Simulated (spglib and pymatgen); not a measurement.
Simulated powder pattern, Fe Kα, λ = 1.93735 Å (kinematic, ideal powder, no thermal factors, no anomalous dispersion; the 14 strongest lines at most, above 1 %, up to 2θ = 90°):

```tsv
2θ (°)	I/Imax (%)
42.58	2.6
52.81	100
61.79	54
```

### Question
Which structure gives this pattern?
A. GdFeC2, Amm2 (No. 38), a = 3.6957 Å, b = 4.5525 Å, c = 5.9853 Å, α = β = γ = 90.00°
B. ZnFe3C, Pm-3m (No. 221), a = b = c = 3.7729 Å, α = β = γ = 90.00°
C. SmFeC2, Amm2 (No. 38), a = 3.7833 Å, b = 4.5568 Å, c = 6.0203 Å, α = β = γ = 90.00°

### Answer
B, ZnFe3C, Pm-3m (No. 221), a = b = c = 3.7729 Å, α = β = γ = 90.00°

Other candidates: GdFeC2, DFT-relaxed, Materials Project mp-1018176; SmFeC2, DFT-relaxed, Materials Project mp-999178.

Structure: Materials Project mp-10266, relaxed with DFT. Analysis: spglib and pymatgen, 0.01 Å.
